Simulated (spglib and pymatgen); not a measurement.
## Nb$_{2}$InC: a form to analyse

This cell was written in a non-standard basis with a shifted origin.

```yaml
crystal:
  lattice:
    - [1.59688, 2.76588, 14.45405]
    - [-1.59688, 2.76588, 14.45405]
    - [3.19376, 0.00000, 14.45405]
  atoms:
    - { symbol: C, position: [0.72160, 0.65188, 0.07859] }
    - { symbol: C, position: [0.22160, 0.15188, 0.57859] }
    - { symbol: In, position: [0.47160, 0.56854, 0.66193] }
    - { symbol: In, position: [0.97160, 0.73521, 0.49526] }
    - { symbol: Nb, position: [0.13829, 0.90185, 0.99524] }
    - { symbol: Nb, position: [0.80491, 0.23523, 0.32862] }
    - { symbol: Nb, position: [0.63829, 0.06852, 0.82857] }
    - { symbol: Nb, position: [0.30491, 0.40190, 0.16195] }
```

**Question.** Find the space group, the conventional cell and the occupied Wyckoff positions.

**Answer.** Hexagonal, point group 6/mmm, Pearson symbol hP8; the primitive cell holds 8 atoms. Sites, in one of the equivalent choices of origin:

Space group P6₃/mmc (No. 194); a = 3.194 Å, b = 3.194 Å, c = 14.454 Å, α = 90.00°, β = 90.00°, γ = 120.00°

| atom | site | symmetry | x | y | z |
|---|---|---|---|---|---|
| Nb | 4f | 3m. | 0.3333 | 0.6667 | 0.0833 |
| In | 2d | -6m2 | 0.6667 | 0.3333 | 0.2500 |
| C | 2a | -3m. | 0.0000 | 0.0000 | 0.0000 |

Coordinates from mp-19835 of the Materials Project (computed, not measured). Analysis: spglib and pymatgen, 0.01 Å.
